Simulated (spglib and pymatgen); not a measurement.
```yaml
crystal:
  lattice:
    - [5.87602, -6.00957, 0.00000]
    - [5.87602, 6.00957, 0.00000]
    - [0.00000, 0.00000, 3.88171]
  atoms:
    - { symbol: Tb, position: [0.81340, 0.18660, 0.50000] }
    - { symbol: Tb, position: [0.18660, 0.81340, 0.50000] }
    - { symbol: Tb, position: [0.65140, 0.65140, 0.50000] }
    - { symbol: Tb, position: [0.34860, 0.34860, 0.50000] }
    - { symbol: Ni, position: [0.50000, 0.00000, 0.50000] }
    - { symbol: Ni, position: [0.00000, 0.50000, 0.50000] }
    - { symbol: Ni, position: [0.00000, 0.00000, 0.00000] }
    - { symbol: Ni, position: [0.43080, 0.78420, 0.00000] }
    - { symbol: Ni, position: [0.56920, 0.21580, 0.00000] }
    - { symbol: Ni, position: [0.78420, 0.43080, 0.00000] }
    - { symbol: Ni, position: [0.21580, 0.56920, 0.00000] }
    - { symbol: Ni, position: [0.70800, 0.92540, 0.00000] }
    - { symbol: Ni, position: [0.29200, 0.07460, 0.00000] }
    - { symbol: Ni, position: [0.92540, 0.70800, 0.00000] }
    - { symbol: Ni, position: [0.07460, 0.29200, 0.00000] }
    - { symbol: Ni, position: [0.87590, 0.87590, 0.50000] }
    - { symbol: Ni, position: [0.12410, 0.12410, 0.50000] }
    - { symbol: C, position: [0.44330, 0.55670, 0.00000] }
    - { symbol: C, position: [0.55670, 0.44330, 0.00000] }
    - { symbol: C, position: [0.50000, 0.00000, 0.00000] }
    - { symbol: C, position: [0.00000, 0.50000, 0.00000] }
```

Problem. Convert this structure to an XYZ file.

Solution. 
```xyz
21
Lattice="5.8760 -6.0096 0.0000 5.8760 6.0096 0.0000 0.0000 0.0000 3.8817" Properties=species:S:1:pos:R:3 pbc="T T T"
Tb     5.8760    -3.7668     1.9409
Tb     5.8760     3.7668     1.9409
Tb     7.6553     0.0000     1.9409
Tb     4.0968     0.0000     1.9409
Ni     2.9380    -3.0048     1.9409
Ni     2.9380     3.0048     1.9409
Ni     0.0000     0.0000     0.0000
Ni     7.1394     2.1238     0.0000
Ni     4.6127    -2.1238     0.0000
Ni     7.1394    -2.1238     0.0000
Ni     4.6127     2.1238     0.0000
Ni     9.5979     1.3065     0.0000
Ni     2.1541    -1.3065     0.0000
Ni     9.5979    -1.3065     0.0000
Ni     2.1541     1.3065     0.0000
Ni    10.2936     0.0000     1.9409
Ni     1.4584     0.0000     1.9409
C      5.8760     0.6815     0.0000
C      5.8760    -0.6815     0.0000
C      2.9380    -3.0048     0.0000
C      2.9380     3.0048     0.0000
```

The structure is the DFT-relaxed one (GGA, GGA+U or r2SCAN) of Materials Project entry mp-1191040. Worked out with spglib and pymatgen to 0.01 Å.
